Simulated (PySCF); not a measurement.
Gas-phase reaction: GaH3.NH3 + 2 GaH2Cl → 3 GaH3 + NH + Cl2

Energies from PySCF, thermal terms from the rigid-rotor harmonic-oscillator model, ideal gas at 1 bar. † marks an energy on the PBE0/def2-TZVP geometry and frequencies. MP2 and CCSD(T) freeze the core. Open shells (unrestricted): NH (multiplicity 3); the rest are closed-shell singlets. Ga: all electrons, no relativistic terms. Adducts (GaH3.NH3) have no counterpoise correction, and HF, PBE, BLYP, B3LYP and PBE0 lack dispersion. GaH3.NH3, GaH2Cl, GaH3: computed as isolated molecules; such fragments, hydroxides, amides, oligomers or adducts are transient or little studied in the gas. MP2 isn't extrapolated to the basis-set limit; its ΔH°(298 K) is 952.5 kJ in def2-SVP and 949.1 kJ in def2-TZVPP. CCSD(T) isn't extrapolated to the basis-set limit; its ΔH°(298 K) is 905.7 kJ in def2-SVP and 900.0 kJ in def2-TZVPP. The harmonic model lacks anharmonicity and excited electronic states, which grow with temperature; levels with a mode under 35 cm⁻¹ are left out. Soft modes under 120 cm⁻¹ make the harmonic entropy rough for GaH3.NH3.

ΔH° and ΔS° at 298 K: CCSD(T)/def2-TZVPP† 900 kJ, 246 J/K; HF/def2-TZVP† 738 kJ, 246 J/K; MP2/def2-SVP† 952 kJ, 246 J/K; LDA/def2-TZVP† 1013 kJ, 246 J/K; ωB97M-V/def2-TZVP† 902 kJ, 246 J/K.

Question: With the heat capacities included, give log10 K (1 bar) at 500, 600, 1400, 1600, 2500 K from CCSD(T)/def2-TZVPP†, HF/def2-TZVP†, MP2/def2-SVP†, LDA/def2-TZVP†, ωB97M-V/def2-TZVP†.

Answer: 
```json
[
 {"T (K)": "500", "CCSD(T)/def2-TZVPP†": "-81.1", "HF/def2-TZVP†": "-64.2", "MP2/def2-SVP†": "-86.6", "LDA/def2-TZVP†": "-92.9", "ωB97M-V/def2-TZVP†": "-81.4"},
 {"T (K)": "600", "CCSD(T)/def2-TZVPP†": "-65.5", "HF/def2-TZVP†": "-51.4", "MP2/def2-SVP†": "-70.0", "LDA/def2-TZVP†": "-75.3", "ωB97M-V/def2-TZVP†": "-65.7"},
 {"T (K)": "1400", "CCSD(T)/def2-TZVPP†": "-20.8", "HF/def2-TZVP†": "-14.8", "MP2/def2-SVP†": "-22.8", "LDA/def2-TZVP†": "-25.0", "ωB97M-V/def2-TZVP†": "-20.9"},
 {"T (K)": "1600", "CCSD(T)/def2-TZVPP†": "-16.6", "HF/def2-TZVP†": "-11.4", "MP2/def2-SVP†": "-18.4", "LDA/def2-TZVP†": "-20.3", "ωB97M-V/def2-TZVP†": "-16.7"},
 {"T (K)": "2500", "CCSD(T)/def2-TZVPP†": "-6.3", "HF/def2-TZVP†": "-2.9", "MP2/def2-SVP†": "-7.4", "LDA/def2-TZVP†": "-8.6", "ωB97M-V/def2-TZVP†": "-6.3"}
]
```
